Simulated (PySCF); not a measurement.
Gas-phase reaction: 2 SnCl₂ + SnH₃Cl + 2 Cl₂ → 3 SnHCl₃

Computed with PySCF and rigid-rotor harmonic-oscillator thermochemistry at 1 bar. † marks an energy on the PBE0/def2-TZVP geometry and frequencies. CCSD(T) freezes the core. All species are closed-shell singlets. B3LYP is the form with VWN-RPA correlation. Sn: scalar-relativistic def2 core potential, no spin-orbit coupling. SnH₃Cl, SnHCl₃: computed as isolated molecules; such fragments, hydroxides, amides, oligomers or adducts are transient or little studied in the gas. CCSD(T) isn't extrapolated to the basis-set limit.

CCSD(T)/def2-SVP† gives ΔH°(298 K) = -638 kJ.

Q: What do BLYP/def2-TZVP†, ωB97X-V/def2-TZVP†, B3LYP/def2-TZVP† give?

A: BLYP/def2-TZVP†: -446 kJ; ωB97X-V/def2-TZVP†: -616 kJ; B3LYP/def2-TZVP†: -505 kJ. For scale, ΔH°(298 K) is -638 kJ at this level, -592 kJ at ωB97M-V/def2-TZVP†, and runs from -698 to -145 kJ over the 18 levels computed.
